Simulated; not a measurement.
# Transmission past a defect: armchair graphene nanoribbon (N = 4, H edges), Fe placed on top of one C

Aim: how much does this defect scatter, and at which energies?

Calculated with an electronic-structure code; DFT PBE, plane waves, PAW; relaxation of a wire's period, in the first sound run; inputs show where later runs differ.

**1. Starting point**

The cell holds 12 atoms: 8 C and 4 H. Its edges and angles: a = 12.543 Å, b = 7.000 Å, c = 4.260 Å, α = 90.0°, β = 90.0°, γ = 90.0°. Vacuum lies along a and b. The structure's axis is c.

**2. The relaxed wire**

Band widths follow the bond lengths, so the wire is relaxed first. The atoms and the third cell vector are free; the box across stays fixed as vacuum. A Fermi-Dirac smearing is set since the result may be a metal. The pressure printed is a third of the stress's trace over the whole box, vacuum included; only the stress along the axis is relaxed.

Contents of input.yaml:

```yaml
crystal:
  lattice:
    - [12.543, 0.0, 0.0]
    - [0.0, 7.0, 0.0]
    - [0.0, 0.0, 4.26]
  atoms:
    - { symbol: C, position: [0.352917738, 0.5, 0.0] }
    - { symbol: C, position: [0.549004172, 0.5, 0.0] }
    - { symbol: C, position: [0.352917738, 0.5, 0.333333333] }
    - { symbol: C, position: [0.549004172, 0.5, 0.333333333] }
    - { symbol: H, position: [0.720925025, 0.5, 0.374413146] }
    - { symbol: H, position: [0.279040102, 0.5, 0.458920188] }
    - { symbol: C, position: [0.450960955, 0.5, 0.5] }
    - { symbol: C, position: [0.647047389, 0.5, 0.5] }
    - { symbol: C, position: [0.450960955, 0.5, 0.833333333] }
    - { symbol: C, position: [0.647047389, 0.5, 0.833333333] }
    - { symbol: H, position: [0.279040102, 0.5, 0.874413146] }
    - { symbol: H, position: [0.720925025, 0.5, 0.958920188] }
kpoints:
  mp_grid: { grid: [1, 1, 19] }
scf:
  occupations: { method: fermi_dirac, width: 0.05 }
hamiltonian:
  xc: pbe
relax:
  cell: { fix: [a, b, alpha, beta, gamma] }
  max_steps: 60
```

Command:

```console
dft run input.yaml --threads 8 --pin off --max-ram 16384MiB --backend cpu --events-out ev --progress --plain --runs-dir out
```

Numbers of over 12 decimals in the logs are rounded to 6 here.

The program printed:

```text
Engine: dft, aarch64-unknown-linux-gnu
Pseudopotentials: kind: paw
Pseudopotential: C, paw, valence charge 4, recommended cutoff 420 eV (normal), C.paw
Pseudopotential: H, paw, valence charge 1, recommended cutoff 420 eV (normal), H.paw
Functional definition: PBE
  parameter kappa = 0.804
  parameter beta = 0.066725
  exchange = pbe_x(kappa = kappa, mu = beta*pi^2/3)
  correlation = pbe_c(beta = beta)
Crystal: 12 atoms, lattice volume = 374.032 Å³
Basis set: ecut = 420 eV, 7325 PW (Γ), exchange–correlation on 180×96×60 points (8 copies of the dense FFT grid, shifted against one another)
Bands: 30, of which v1, the nominal top of the filled ones, is band 18 counted from 1 (17 counted from 0)
Symmetry: 8 space group operations
Space group: Pmma (ITA 51), of the structure as read, at distance tolerance 7.2e-5 Å
k-points: 10 of 19
Non-local potential: C, projectors of the file, l = 0: 2, l = 1: 2, l = 2: 1
Non-local potential: H, projectors of the file, l = 0: 2, l = 1: 1
PAW form: soft (Blöchl's): semilocal exchange-correlation on the pseudo side does not see the compensation charge
PAW one-centre angular grid: C, 110 points (default); XC on 64 Gauss nodes
PAW one-centre angular grid: H, 110 points (default); XC on 64 Gauss nodes
Initial density: superposition of atomic densities (neutral atoms: chi_scale 0, normalization atom), corrected by the library's trained network
Initial wavefunctions: pseudopotential atomic-orbital guess
Functional: x = pbe(κ = 0.804, μ = 0.219515), c = pbe(β = 0.066725)
SCF iter   1: F=—  HF=-2070.581422 eV  |F-HF|=—  |Δ(HF+E_count)|=         —  Δρ=2.40e-3  dr2=5.58e-2  ethr=1.77e-3  ⟨swp⟩=6.5  Hψ=1610  notcnv=0  defer=21
preconditioner: auto → Resta (q_TF=auto, 1.847 Å⁻¹)  ε∞=1.7  [insulator: Δε(μ)=2.362 eV  Ē_g=13.655 eV  σ=0.050 eV  W_gap=1.00  n_scr=44 (ndim 8)  ℏωp=11.5 eV  f_vac=0.666  D(μ)=0.00/eV (n_scr^D=0)  ε∞_Penn≈1.7  vacuum switching on, ρ_ref=1.4e-2 e/Å³]
SCF iter   2: F=—  HF=-2070.568324 eV  |F-HF|=—  |Δ(HF+E_count)|=   1.31e-2  Δρ=1.51e-3  dr2=8.40e-3  ethr=1.55e-4  ⟨swp⟩=2.4  Hψ=549  notcnv=0  defer=49
SCF iter   3: F=—  HF=-2070.567872 eV  |F-HF|=—  |Δ(HF+E_count)|=   4.52e-4  Δρ=6.53e-4  dr2=1.66e-3  ethr=2.33e-5  ⟨swp⟩=2.0  Hψ=457  notcnv=0  defer=49
SCF iter   4: F=—  HF=-2070.568460 eV  |F-HF|=—  |Δ(HF+E_count)|=   5.88e-4  Δρ=1.35e-4  dr2=6.39e-5  ethr=4.61e-6  ⟨swp⟩=2.6  Hψ=480  notcnv=0  defer=49
SCF iter   5: F=—  HF=-2070.568611 eV  |F-HF|=—  |Δ(HF+E_count)|=   1.52e-4  Δρ=3.44e-5  dr2=2.64e-6  ethr=1.77e-7  ⟨swp⟩=2.1  Hψ=490  notcnv=0  defer=49
SCF iter   6: F=-2070.568613 eV  HF=-2070.568613 eV  |F-HF|=7.54e-8  |Δ(HF+E_count)|=   1.27e-6  Δρ=4.59e-6  dr2=3.58e-8  ethr=2.78e-10  ⟨swp⟩=3.1  Hψ=1144  notcnv=0
SCF 1 converged in 6 iterations: F = -2070.568613 eV  dr2 = 3.58e-8
  greatest PAW one-centre occupation: 0.674 electrons in one spin orbital (limit 2), on the C atom at site 8 (counted from 0), in its partial waves of l = 0
relax step   1: F+E_penalty+E_count = -2070.56861274 eV  Δ(F+E_penalty+E_count) = +0.000e0 eV  max|allowed force component| = 2.629e0 eV/Å  Δτ_max = 0.0000 Å  P = +0.257 GPa  Ω = 374.032 Å³  fix = [a, b, alpha, beta, gamma]  reactions: a +0.246, b +0.092 GPa  (6 SCF iters, dr2 threshold 1.00e-7 eV, accepted)
Crystal: 12 atoms, lattice volume = 379.062 Å³
Basis set: ecut = 420 eV, 7441 PW (Γ), exchange–correlation on 180×96×60 points (8 copies of the dense FFT grid, shifted against one another)
Initial density: handed on by an earlier stage of this run
Initial wavefunctions: those handed on with the density
iter 1 solved again at ethr=2.60e-4 eV; its pass at ethr=3.10e-3 eV (dr2=9.36e-2 eV) is discarded
SCF iter   1: F=—  HF=-2070.808547 eV  |F-HF|=—  |Δ(HF+E_count)|=         —  Δρ=6.19e-3  dr2=9.82e-2  ethr=2.60e-4  ⟨swp⟩=4.0  Hψ=1395  notcnv=0
preconditioner: auto → Resta (q_TF=auto, 1.843 Å⁻¹)  ε∞=1.7  [insulator: Δε(μ)=2.503 eV  Ē_g=13.471 eV  σ=0.050 eV  W_gap=1.00  n_scr=44 (ndim 8)  ℏωp=11.4 eV  f_vac=0.675  D(μ)=0.00/eV (n_scr^D=0)  ε∞_Penn≈1.7  vacuum switching on, ρ_ref=1.3e-2 e/Å³]
SCF iter   2: F=—  HF=-2070.785924 eV  |F-HF|=—  |Δ(HF+E_count)|=   2.26e-2  Δρ=2.61e-3  dr2=1.21e-2  ethr=2.60e-4  ⟨swp⟩=2.6  Hψ=558  notcnv=0
SCF iter   3: F=—  HF=-2070.785384 eV  |F-HF|=—  |Δ(HF+E_count)|=   5.41e-4  Δρ=1.03e-3  dr2=2.01e-3  ethr=3.36e-5  ⟨swp⟩=2.1  Hψ=439  notcnv=0
SCF iter   4: F=—  HF=-2070.785491 eV  |F-HF|=—  |Δ(HF+E_count)|=   1.07e-4  Δρ=2.41e-4  dr2=1.07e-4  ethr=5.60e-6  ⟨swp⟩=2.1  Hψ=410  notcnv=0
SCF iter   5: F=—  HF=-2070.785635 eV  |F-HF|=—  |Δ(HF+E_count)|=   1.44e-4  Δρ=3.38e-5  dr2=3.78e-6  ethr=2.98e-7  ⟨swp⟩=2.1  Hψ=448  notcnv=0
SCF iter   6: F=-2070.785637 eV  HF=-2070.785637 eV  |F-HF|=1.20e-7  |Δ(HF+E_count)|=   1.63e-6  Δρ=7.72e-6  dr2=1.61e-7  ethr=3.33e-9  ⟨swp⟩=5.0  Hψ=982  notcnv=0
SCF 2 converged in 6 iterations: F = -2070.785637 eV  dr2 = 1.61e-7
  greatest PAW one-centre occupation: 0.675 electrons in one spin orbital (limit 2), on the C atom at site 9 (counted from 0), in its partial waves of l = 0
relax step   2: F+E_penalty+E_count = -2070.78563669 eV  Δ(F+E_penalty+E_count) = -2.170e-1 eV  max|allowed force component| = 8.073e-1 eV/Å  Δτ_max = 0.0565 Å  P = +0.050 GPa  Ω = 379.062 Å³  energy of the carried Pulay correction = -4.040e-3 eV  fix = [a, b, alpha, beta, gamma]  reactions: a +0.319, b +0.079 GPa  (6 SCF iters, dr2 threshold 1.20e-6 eV, accepted)
Crystal: 12 atoms, lattice volume = 379.464 Å³
iter 1 solved again at ethr=2.39e-5 eV; its pass at ethr=3.10e-3 eV (dr2=8.60e-3 eV) is discarded
SCF iter   1: F=—  HF=-2070.803845 eV  |F-HF|=—  |Δ(HF+E_count)|=         —  Δρ=1.88e-3  dr2=9.64e-3  ethr=2.39e-5  ⟨swp⟩=2.3  Hψ=1287  notcnv=0
preconditioner: auto → Resta (q_TF=auto, 1.843 Å⁻¹)  ε∞=1.7  [insulator: Δε(μ)=2.478 eV  Ē_g=13.480 eV  σ=0.050 eV  W_gap=1.00  n_scr=44 (ndim 8)  ℏωp=11.4 eV  f_vac=0.672  D(μ)=0.00/eV (n_scr^D=0)  ε∞_Penn≈1.7  vacuum switching on, ρ_ref=1.3e-2 e/Å³]
SCF iter   2: F=—  HF=-2070.801030 eV  |F-HF|=—  |Δ(HF+E_count)|=   2.81e-3  Δρ=7.61e-4  dr2=1.08e-3  ethr=2.39e-5  ⟨swp⟩=2.0  Hψ=435  notcnv=0
SCF iter   3: F=—  HF=-2070.800996 eV  |F-HF|=—  |Δ(HF+E_count)|=   3.38e-5  Δρ=2.51e-4  dr2=1.72e-4  ethr=2.99e-6  ⟨swp⟩=2.2  Hψ=464  notcnv=0
SCF iter   4: F=—  HF=-2070.800978 eV  |F-HF|=—  |Δ(HF+E_count)|=   1.78e-5  Δρ=7.02e-5  dr2=9.77e-6  ethr=4.77e-7  ⟨swp⟩=2.3  Hψ=468  notcnv=0
SCF iter   5: F=-2070.800981 eV  HF=-2070.800981 eV  |F-HF|=1.11e-7  |Δ(HF+E_count)|=   2.09e-6  Δρ=1.33e-5  dr2=4.22e-7  ethr=3.33e-9  ⟨swp⟩=5.0  Hψ=995  notcnv=0
SCF 3 converged in 5 iterations: F = -2070.800981 eV  dr2 = 4.22e-7
  greatest PAW one-centre occupation: 0.677 electrons in one spin orbital (limit 2), on the C atom at site 7 (counted from 0), in its partial waves of l = 0
relax step   3: F+E_penalty+E_count = -2070.80098065 eV  Δ(F+E_penalty+E_count) = -1.534e-2 eV  max|allowed force component| = 6.887e-2 eV/Å  Δτ_max = 0.0135 Å  P = +0.068 GPa  Ω = 379.464 Å³  energy of the carried Pulay correction = -4.361e-3 eV  fix = [a, b, alpha, beta, gamma]  reactions: a -0.044, b +0.077 GPa  (5 SCF iters, dr2 threshold 1.20e-6 eV, accepted)
[...]
relax step   4: F+E_penalty+E_count = -2070.80118759 eV  Δ(F+E_penalty+E_count) = -2.069e-4 eV  max|allowed force component| = 1.481e-2 eV/Å  Δτ_max = 0.0023 Å  P = +0.020 GPa  Ω = 379.644 Å³  energy of the carried Pulay correction = -4.505e-3 eV  fix = [a, b, alpha, beta, gamma]  reactions: a -0.017, b +0.077 GPa  (4 SCF iters, dr2 threshold 2.96e-7 eV, accepted)
[...]
relax step   5: F+E_penalty+E_count = -2070.80121072 eV  Δ(F+E_penalty+E_count) = -2.314e-5 eV  max|allowed force component| = 7.753e-3 eV/Å  Δτ_max = 0.0007 Å  P = +0.022 GPa  Ω = 379.645 Å³  energy of the carried Pulay correction = -4.505e-3 eV  fix = [a, b, alpha, beta, gamma]  reactions: a -0.007, b +0.077 GPa  (4 SCF iters, dr2 threshold 1.37e-8 eV, accepted)
Initial wavefunctions: pseudopotential atomic-orbital guess (no wavefunctions were taken with the density)
iter 1 solved again at ethr=3.71e-7 eV; its pass at ethr=3.10e-3 eV (dr2=1.33e-4 eV) is discarded
SCF iter   1: F=—  HF=-2070.804497 eV  |F-HF|=—  |Δ(HF+E_count)|=         —  Δρ=7.74e-5  dr2=1.67e-6  ethr=3.71e-7  ⟨swp⟩=3.8  Hψ=2567  notcnv=0
preconditioner: auto → Resta (q_TF=auto, 1.842 Å⁻¹)  ε∞=1.7  [insulator: Δε(μ)=2.460 eV  Ē_g=13.480 eV  σ=0.050 eV  W_gap=1.00  n_scr=44 (ndim 8)  ℏωp=11.4 eV  f_vac=0.672  D(μ)=0.00/eV (n_scr^D=0)  ε∞_Penn≈1.7  vacuum switching on, ρ_ref=1.3e-2 e/Å³]
SCF iter   2: F=—  HF=-2070.805454 eV  |F-HF|=—  |Δ(HF+E_count)|=   9.57e-4  Δρ=3.90e-5  dr2=3.87e-7  ethr=4.64e-9  ⟨swp⟩=2.0  Hψ=548  notcnv=0
SCF iter   3: F=—  HF=-2070.805873 eV  |F-HF|=—  |Δ(HF+E_count)|=   4.18e-4  Δρ=4.03e-6  dr2=1.59e-8  ethr=1.08e-9  ⟨swp⟩=2.0  Hψ=565  notcnv=0
SCF iter   4: F=—  HF=-2070.805882 eV  |F-HF|=—  |Δ(HF+E_count)|=   8.96e-6  Δρ=5.48e-7  dr2=8.07e-10  ethr=4.41e-11  ⟨swp⟩=2.2  Hψ=472  notcnv=0
SCF iter   5: F=—  HF=-2070.805882 eV  |F-HF|=—  |Δ(HF+E_count)|=   2.28e-9  Δρ=2.55e-7  dr2=4.13e-10  ethr=1.00e-12  ⟨swp⟩=5.6  Hψ=1045  notcnv=0
SCF iter   6: F=-2070.805882 eV  HF=-2070.805882 eV  |F-HF|=3.78e-9  |Δ(HF+E_count)|=  9.48e-10  Δρ=5.75e-8  dr2=1.29e-11  ethr=1.00e-12  ⟨swp⟩=3.1  Hψ=1126  notcnv=0
SCF 6 converged in 6 iterations: F = -2070.805882 eV  dr2 = 1.29e-11
relax step   6: F+E_penalty+E_count = -2070.80588154 eV  Δ(F+E_penalty+E_count) = -4.671e-3 eV  max|allowed force component| = 7.176e-3 eV/Å  Δτ_max = 0.0000 Å  P = +0.036 GPa  Ω = 379.645 Å³  fix = [a, b, alpha, beta, gamma]  reactions: a -0.003, b +0.096 GPa  stress off target by 1.49e-2 GPa on what of the cell is left free  SCF on the basis re-selected at this cell (its energy is not comparable with the rows above)  (6 SCF iters)
basis re-selected at this cell: Δ(F+E_penalty+E_count) = -4.671e-3 eV, ΔP = +0.014 GPa vs the last step (what re-selecting the basis moved, of the pressure what is left beyond the Pulay correction that the steps carried, after the strain that the cell walked since its last selection, with what the two solves' SCF thresholds leave and, on support functions, any second-order correction that the steps lacked; it is no m [...]
SCF converged after 6 iterations
Free energy (F): -2070.805882 eV
Harris-Foulkes:  -2070.805882 eV  (|F-HF|=3.78e-9)
Internal energy: -2070.805882 eV  (E = F + TS)
E sigma→0 (E₀):  -2070.805882 eV
Fermi energy:    -1.617628 eV
--- Per-component energies (eV) ---
  E_band       = -369.908383
  E_kinetic    = 778.857769
  E_local      = -5957.738321  (includes V_loc(G=0)·N_el)
  E_nonlocal   = 225.558440
  E_hartree    = 2580.079296
  E_xc         = -418.525071
  E_vxc        = -519.629209  (∫ρ·V_xc dr)
  E_paw        = -796.931120  (= ΣΔE_a)
  E_vpaw       = -57.110391  (= ΣTr[D̂ρ^β])
  E_aug_tail   = -0.005454  (compensation charges beyond the density's cutoff)
  E_ewald      = 1517.898579
  E_smearing   = -0.000000  (= −TS)
  E_closure    = -0.000000  (closes the sum)
  Σ components = -2070.805882   (vs F -2070.805882, Δ=0.00e0)
--- Forces (eV/Å), atoms counted from 1 ---
  atom   1  C     -0.00195251    -0.00000000     0.00717572
  atom   2  C     -0.00100745    -0.00000000    -0.00404945
  atom   3  C     -0.00195251    -0.00000000    -0.00717572
  atom   4  C     -0.00100745     0.00000000     0.00404945
  atom   5  H     -0.00128395     0.00000000    -0.00197856
  atom   6  H      0.00128395     0.00000000     0.00197856
  atom   7  C      0.00100745     0.00000000    -0.00404945
  atom   8  C      0.00195251    -0.00000000     0.00717572
  atom   9  C      0.00100745    -0.00000000     0.00404945
  atom  10  C      0.00195251    -0.00000000    -0.00717572
  atom  11  H      0.00128395     0.00000000    -0.00197856
  atom  12  H     -0.00128395     0.00000000     0.00197856
  max |Σ_I F_I| component: 1.30e-18 eV/Å
--- Stress (GPa, compression-positive) ---
       -0.003174       0.000000       0.000000
        0.000000       0.095843       0.000000
        0.000000       0.000000       0.014858
  P = ⅓ Tr σ = 0.0358 GPa (0.358 kbar)
--- Relaxed structure (5 steps of the walk, 5 accepted, 1 SCFs on fresh bases) ---
  F+E_penalty+E_count = -2070.80588154 eV   max|allowed force component| = 7.176e-3 eV/Å   (the final SCF, on the basis selected at the relaxed cell)
  cell:  # Å, volume = 379.6446 Å³
    - [12.543, 0.0, 0.0]
    - [0.0, 7.0, 0.0]
    - [0.0, 0.0, 4.323921]
  atoms:
    - { symbol: C, position: [0.354758, 0.5, 0.00825747] }
    - { symbol: C, position: [0.548979, 0.5, -0.000674904] }
    - { symbol: C, position: [0.354758, 0.5, 0.325076] }
    - { symbol: C, position: [0.548979, 0.5, 0.334008] }
    - { symbol: H, position: [0.721727, 0.5, 0.389701] }
    - { symbol: H, position: [0.278238, 0.5, 0.443633] }
    - { symbol: C, position: [0.450986, 0.5, 0.499325] }
    - { symbol: C, position: [0.645207, 0.5, 0.508257] }
    - { symbol: C, position: [0.450986, 0.5, 0.834008] }
    - { symbol: C, position: [0.645207, 0.5, 0.825076] }
    - { symbol: H, position: [0.278238, 0.5, 0.889701] }
    - { symbol: H, position: [0.721727, 0.5, 0.943633] }
```

The job ended after 4.3 s (8 threads of Arm Neoverse V2, shared host; peak memory 0.91 GiB; 29 s of CPU time).

The steps of the relaxation:

```tsv
step	energy less that of the first step (eV)	largest force component (eV/Å)	pressure (GPa)	volume (Å³)
1	0.0000	2.6294	0.26	374.03
2	-0.2170	0.8073	0.05	379.06
3	-0.2324	0.0689	0.07	379.46
4	-0.2326	0.0148	0.02	379.64
5	-0.2326	0.0078	0.02	379.64
6*	-0.2373	0.0072	0.04	379.64
```

Relaxation steps marked * repeat the geometry before them on a plane-wave basis chosen anew for their cell, so energy and pressure can jump there.

Forces are held to the 8 operations that the run works with; a distortion that breaks them can't arise in this run.

```tsv
cell as run	before	after	change
c (Å)	4.260	4.324	+1.5 %
```

The atoms that moved most (Å, along periodic axes as changes of fractional coordinates times the final cell, across vacuum about the mean position):

```tsv
atom	dx	dy	dz	length
H12	0.010	0.000	-0.066	0.067
H6	-0.010	0.000	-0.066	0.067
H5	0.010	0.000	0.066	0.067
H11	-0.010	0.000	0.066	0.067
C1	0.023	0.000	0.036	0.043
C8	-0.023	0.000	0.036	0.043
C3	0.023	0.000	-0.036	0.043
C10	-0.023	0.000	-0.036	0.043
```

Numbers from this step:

| Quantity | Value |
| --- | --- |
| cell length along the wire | 4.324 Å |

The cell's length comes to 4.324 Å with spin left out.

(Part 1 of 4 ends here.)

[Logs are printed without paths, hosts, clocks, repeated set-up lines and the standing remarks that a program may print on its own settings, such as how far it seeks lower states.]

[Hosts, paths, dates, database ids (printed as entryN), source tags and the programs' standing remarks are cut or masked in the printed files.]
